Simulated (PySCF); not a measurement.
The same groups moved round the core (styrene silyl+vinyl). Gas-phase values, no solvent. One relaxed conformer stands for each flexible species; it need not be the lowest. Strings in code marks are SMILES.

Method: PBE-D3(BJ)/def2-TZVP // B3LYP-D3(BJ)/def2-SVP (PySCF 2.14.0). Delta-SCF ions had no search for a lower state. Excitations are Tamm–Dancoff values on a coarser integration grid. The basis has no diffuse functions, so Rydberg states are missing or too high.

```
species                                                                      S1–T1 gap (TDA) (eV)  HOMO–LUMO gap (eV)  HOMO (eV)  vertical ionisation energy (Delta-SCF) (eV)  S1 oscillator strength
---------------------------------------------------------------------------  --------------------  ------------------  ---------  -------------------------------------------  ----------------------
`C=CC(=C)c1ccc([SiH3])cc1` (C–C–C–C torsion -170°, C–C–C–C torsion -127°)                    1.17                3.64      -5.75                                            –                   0.032
`C=CC(=C)c1ccccc1[SiH3]` (C–C–C–C torsion -176°, C–C–C–C torsion -110°)                      1.18                3.81      -5.84                                            –                   0.008
`C=C/C(c1ccccc1)=C/[SiH3]` (C–C–C–C torsion -174°, C–C–C–C torsion -118°)                    1.23                3.53      -5.81                                         8.08                   0.040
`c1(ccccc1)/C(=C/[SiH3])C=C` (C–C–C–C torsion -167°, C–C–C–C torsion -127°)                  1.22                3.38      -5.77                                            –                   0.087
`[SiH3]/C(c1ccccc1)=C/C=C` (C–C–C–C torsion -180°, Si–C–C–C torsion -89°)                    0.94                3.65      -5.88                                            –                   0.000
`C=C/C=C/c1ccccc1[SiH3]` (C–C–C–C torsion 180°, C–C–C–C torsion -11°)                        1.52                2.86      -5.41                                         7.62                   0.005
```
